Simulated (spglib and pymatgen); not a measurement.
Simulated powder pattern, Cu Kα, λ = 1.54184 Å (kinematic, ideal powder, no thermal factors, no anomalous dispersion; the 14 strongest lines at most, above 1 %, up to 2θ = 90°):

```csv
2θ (°),I/Imax (%)
14.18,75
23.26,50
27.35,23
28.59,68
33.13,100
40.88,21
43.48,24
47.56,69
49.88,19
56.43,24
59.19,23
64.47,14
79.22,28
88.59,21
```

Q: Which structure gives this pattern?
A. Cs2PtBr6, Fm-3m (No. 225), a = b = c = 10.8156 Å, α = β = γ = 90.00°
B. K2PtBr6, Fm-3m (No. 225), a = b = c = 10.3680 Å, α = β = γ = 90.00°
C. Cs2Pt3Se4, Fmmm (No. 69), a = 6.6906 Å, b = 11.4345 Å, c = 14.1292 Å, α = β = γ = 90.00°
D. Cs2H6Pt, Fm-3m (No. 225), a = b = c = 8.9724 Å, α = β = γ = 90.00°

A: A, Cs2PtBr6, Fm-3m (No. 225), a = b = c = 10.8156 Å, α = β = γ = 90.00°

Other candidates: Cs2H6Pt, DFT-relaxed, Materials Project mp-643243; Cs2Pt3Se4, DFT-relaxed, Materials Project mp-14338; K2PtBr6, DFT-relaxed, Materials Project mp-27691.

Coordinates from mp-30062 of the Materials Project (computed, not measured). By spglib and pymatgen, symprec 0.01 Å.
